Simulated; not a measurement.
# Worked example: self-consistent single point of Mo₃Os (P1, 8 atoms in the cell) in the unnamed code

Level of theory: LDA (PW92), default PAW files made with PBE (plane waves; the unnamed code).

Input as run:

Input for the unnamed code:
```yaml
# Mo3Os
crystal:
  lattice:
    - [4.968000, 0.000000, 0.000000]
    - [0.000000, 4.968000, 0.000000]
    - [0.000000, 0.000000, 4.968000]
  atoms:
    - { symbol: Os, position: [0.006116, 0.008797, -0.014286] }
    - { symbol: Os, position: [0.498479, 0.505022, 0.503696] }
    - { symbol: Mo, position: [0.240007, -0.002880, 0.528904] }
    - { symbol: Mo, position: [0.501984, 0.754684, 0.023909] }
    - { symbol: Mo, position: [0.746112, 0.017092, 0.482215] }
    - { symbol: Mo, position: [0.508311, 0.236373, -0.018856] }
    - { symbol: Mo, position: [0.011937, 0.506175, 0.742872] }
    - { symbol: Mo, position: [-0.012945, 0.474737, 0.251546] }
kpoints:
  mp_grid:
    grid: [4, 4, 4]
hamiltonian:
  xc: lda
  pseudopotentials:
    kind: paw
scf:
  occupations:
    method: gaussian
    width: 0.02 Ry
output:
  forces: true
  eigenvalues: true
  stress: true
```

Output, abridged:

```
WARN basis.ecutwfc = 420 eV, the default
WARN dft: RAYON_NUM_THREADS=1 ignored (pool sized by the plan → 1); use --threads N
Pseudopotentials: kind: paw
Pseudopotential: Os, paw, valence charge 16
Pseudopotential: Mo, paw, valence charge 14
Crystal: 8 atoms, lattice volume = 122.615 Å³
Basis set: ecut = 420 eV, 2373 PW (Γ)
Bands: 70, of which v1, the nominal top of the filled ones, is band 58 counted from 1 (57 counted from 0)
Symmetry: 1 space group operations
Space group: P1 (ITA 1), of the structure as read, at distance tolerance 5.0e-5 Å
k-points: 36 of 64 (time reversal used)
PAW frozen core: Os, regenerated for the run's functional, and the local potential with it
PAW frozen core: Mo, regenerated for the run's functional, and the local potential with it
Initial density: superposition of atomic densities (neutral atoms: chi_scale 0, normalization atom), corrected by the library's trained network
Initial wavefunctions: pseudopotential atomic-orbital guess
Eigensolver: davidson
Functional: x = slater, c = lda
SCF iter   1: F=—  HF=-51293.475193 eV  |F-HF|=—  |Δ(HF+E_count)|=         —  Δρ=7.80e-3  dr2=5.41e-2  ethr=1.77e-3  ⟨swp⟩=4.9  Hψ=7955  notcnv=0
all-band conjugate gradients solve this SCF's bands
preconditioner: auto → Kerker (q_TF=auto, 2.703 Å⁻¹)
SCF iter   2: F=—  HF=-51293.471836 eV  |F-HF|=—  |Δ(HF+E_count)|=   3.36e-3  Δρ=4.14e-3  dr2=1.27e-2  ethr=4.66e-5  ⟨swp⟩=1.7  Hψ=3020  notcnv=0
SCF iter   3: F=—  HF=-51293.470229 eV  |F-HF|=—  |Δ(HF+E_count)|=   1.61e-3  Δρ=3.83e-4  dr2=1.14e-4  ethr=1.10e-5  ⟨swp⟩=2.2  Hψ=3129  notcnv=0
SCF iter   4: F=—  HF=-51293.470229 eV  |F-HF|=—  |Δ(HF+E_count)|=   6.76e-7  Δρ=7.62e-5  dr2=7.28e-6  ethr=9.82e-8  ⟨swp⟩=2.3  Hψ=4085  notcnv=0
SCF iter   5: F=—  HF=-51293.470234 eV  |F-HF|=—  |Δ(HF+E_count)|=   5.48e-6  Δρ=1.35e-5  dr2=2.60e-7  ethr=6.28e-9  ⟨swp⟩=2.0  Hψ=3326  notcnv=0
SCF iter   6: F=-51293.470234 eV  HF=-51293.470234 eV  |F-HF|=6.90e-9  |Δ(HF+E_count)|=   6.89e-8  Δρ=2.84e-6  dr2=1.20e-8  ethr=8.62e-11  ⟨swp⟩=7.7  Hψ=8737  notcnv=0
SCF 1 converged in 6 iterations: F = -51293.470234 eV  dr2 = 1.20e-8
SCF converged after 6 iterations
Free energy (F): -51293.470234 eV
Harris-Foulkes:  -51293.470234 eV  (|F-HF|=6.90e-9)
Internal energy: -51293.156839 eV  (E = F + TS)
E sigma→0 (E₀):  -51293.313537 eV
Entropy (-TS):   -0.313395 eV (-39.174 meV/atom)
Fermi energy:    21.703241 eV
--- Per-component energies (eV) ---
  E_band       = -536.765897
  E_kinetic    = 3774.240958
  E_local      = -6581.993120  (includes V_loc(G=0)·N_el)
  E_nonlocal   = 897.773589
  E_hartree    = 2315.124945
  E_xc         = -1625.577685
  E_vxc        = -1940.922558  (∫ρ·V_xc dr)
  E_paw        = -36031.802031  (= ΣΔE_a)
  E_vpaw       = -1316.112337  (= ΣTr[D̂ρ^β])
  E_aug_tail   = 0.000018  (compensation charges beyond the density's cutoff)
  E_ewald      = -14044.485878
  E_core_change = 3.562365  (= ΣΔE_core)
  E_smearing   = -0.313395  (= −TS)
  E_closure    = 0.000000  (closes the sum)
  Σ components = -51293.470234   (vs F -51293.470234, Δ=0.00e0)
--- Forces (eV/Å), atoms counted from 1 ---
  atom   1  Os    -0.34237797    -0.83921957     0.86520573
  atom   2  Os    -0.09606246     0.01887104    -0.10895016
  atom   3  Mo     0.60604052    -0.03050403    -1.40370386
  atom   4  Mo     0.14391824    -0.89534314    -0.07226887
  atom   5  Mo    -0.05513755    -0.79673130     0.42003504
  atom   6  Mo    -0.37648698     1.31314193     0.25757512
  atom   7  Mo    -0.64036048     0.64025080     0.51974879
  atom   8  Mo     0.76046597     0.58953177    -0.47764430
  max |Σ_I F_I| component: 2.51e-6 eV/Å
--- Stress (GPa, compression-positive) ---
       -6.406945      -0.283385      -1.253894
       -0.283385      -6.982117      -0.370181
       -1.253894      -0.370180      -5.331551
  P = ⅓ Tr σ = -6.2402 GPa (-62.402 kbar)
  The stress holds the Pulay correction. Without it, at fixed plane waves, as pw.x and ABINIT print it: P = -6.2581 GPa
--- Band table (eV; the first three rows and the last of 36) ---
  k-point 0: bands = ["-64.5446", "-64.5243", "-39.4580", "-39.3616", "-39.3391", "-39.1064", "-39.0799", "-39.0420", "-24.0025", "-23.9435", "-23.9313", "-23.9263", "-23.9053", "-23.8633", "-14.5207", "-14.5174", "-14.3294", "-13.7632", "-13.7542", [...]
  k-point 1: bands = ["-64.5446", "-64.5243", "-39.4361", "-39.3517", "-39.3322", "-39.1355", "-39.0926", "-39.0417", "-24.0009", "-23.9434", "-23.9313", "-23.9262", "-23.9046", "-23.8622", "-14.5035", "-14.4431", "-14.1758", "-13.7608", "-13.7061", [...]
  k-point 2: bands = ["-64.5446", "-64.5243", "-39.4089", "-39.3704", "-39.2698", "-39.2075", "-39.0946", "-39.0414", "-23.9994", "-23.9433", "-23.9312", "-23.9261", "-23.9038", "-23.8611", "-14.4735", "-14.4643", "-13.7750", "-13.7262", "-13.6186", [...]
  k-point 35: bands = ["-64.5446", "-64.5243", "-39.2864", "-39.2809", "-39.2562", "-39.2285", "-39.2072", "-39.1445", "-23.9974", "-23.9395", "-23.9261", "-23.9222", "-23.9016", "-23.8601", "-13.8372", "-13.7516", "-13.6977", "-13.6742", [...]
```

The run converged in 6 iterations.

The starting cell comes from a database of published, mostly measured structures (it also holds non-ambient and calculated ones), without a prior relaxation at this level. Its atoms were displaced at random from the sites of space group no. 223. Spin-orbit coupling is off. Spin polarisation is off. With a pressure of about -6 GPa the cell is away from its equilibrium volume at this level. Forces in this geometry exceed 1 eV/Å. The unnamed code's pressure includes its estimate of the finite-basis (Pulay) stress.
